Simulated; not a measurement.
**What a tighter setting buys: basis.ecutwfc, SrPb3 (P4/mmm, 4 atoms in the cell)**

```
SrPb3
1.0
    4.96500     0.00000     0.00000
    0.00000     4.96500     0.00000
    0.00000     0.00000     5.02400
Sr Pb
1 3
Direct
  0.00000   0.00000   0.00000
  0.50000   0.50000   0.00000
  0.00000   0.50000   0.50000
  0.50000   0.00000   0.50000
```

Method of the run: PBEsol, default PAW files made with PBE (plane waves).

Base settings: basis.ecutwfc = 30.9 Ry; kpoints.mp_grid.grid = 6 6 6; hamiltonian.xc = pbesol; hamiltonian.pseudopotentials = {kind: paw} (the program's default PAW files); scf.occupations.method = methfessel_paxton; scf.occupations.width = 0.0147 Ry.

Misses are taken against the tightest run, 61.7 Ry, which need not be fully converged itself. The energy is the free energy per atom.

The count of work is k-points × plane waves × bands × iterations; it is no time, and leaves out set-up, grids and terms that scale otherwise. 

The program's pressure holds its estimate of the finite-basis (Pulay) stress, which hides part of the cutoff error; the uncorrected pressure shows it.

The starting cell comes from a database of published, mostly measured structures (it also holds non-ambient and calculated ones), without a prior relaxation at this level. The program's pressure includes its estimate of the finite-basis (Pulay) stress.

```tsv
basis.ecutwfc	energy less reference (meV/atom)	pressure less reference (GPa)	uncorrected pressure less reference (GPa)	count of work / reference
12.5 Ry	12898.33	4.97	-275.23	0.10
15.4 Ry	2796.08	-0.20	-82.16	0.12
18.4 Ry	483.56	-0.10	-19.38	0.17
21.7 Ry	44.68	0.07	-2.65	0.20
24.6 Ry	3.74	0.00	-0.26	0.25
27.9 Ry	0.97	0.00	-0.01	0.31
30.9 Ry	0.58	0.00	-0.01	0.35
35.6 Ry	0.21	0.00	0.00	0.43
40.1 Ry	0.15	0.00	0.00	0.53
46.3 Ry	0.04	0.00	0.00	0.65
54 Ry	0.01	0.00	0.00	0.82
61.7 Ry	0.00	0.00	0.00	1.0
```

Coarsest setting among those run that, with all tighter ones, holds the energy within 5 meV/atom of the reference: 24.6 Ry, off by 3.7 meV/atom; it needs 0.25 of the reference's count of work.

Coarsest setting among those run that, with all tighter ones, holds the energy within 2 meV/atom of the reference: 27.9 Ry, off by 0.97 meV/atom; it needs 0.31 of the reference's count of work.

The step from 15.4 Ry to 30.9 Ry: it takes the miss in the energy from 2800 to 0.58 meV/atom, for 2.9 times the count of work.

Keys are those of the program.
